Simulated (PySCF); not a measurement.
Gas-phase reaction: 2 SiF₃NH₂ → 2 N + 3 F + SiF₃ + SiH₄

Computed with PySCF and rigid-rotor harmonic-oscillator thermochemistry at 1 bar. † marks an energy on the PBE0/def2-TZVP geometry and frequencies; other levels use their own. 6-31G* has spherical d functions here. Open shells (unrestricted): N (multiplicity 4), F (multiplicity 2), SiF₃ (multiplicity 2); the rest are closed-shell singlets. Spin-orbit splitting is ignored; it lowers the true energy and changes the entropy of F. B3LYP is the form with VWN-RPA correlation. SiF₃NH₂: computed as isolated molecules; such fragments, hydroxides, amides, oligomers or adducts are transient or little studied in the gas.

PBE0/def2-SVP† gives ΔH°(298 K) = 2711 kJ.

What do ωB97X-V/def2-TZVP†, M06-2X/def2-TZVP†, B3LYP/6-31G* give?

ωB97X-V/def2-TZVP†: 2815 kJ; M06-2X/def2-TZVP†: 2843 kJ; B3LYP/6-31G*: 2698 kJ. For scale, ΔH°(298 K) is 2711 kJ at this level, 2834 kJ at ωB97M-V/def2-TZVP†, and runs from 1797 to 3318 kJ over the 20 levels computed.
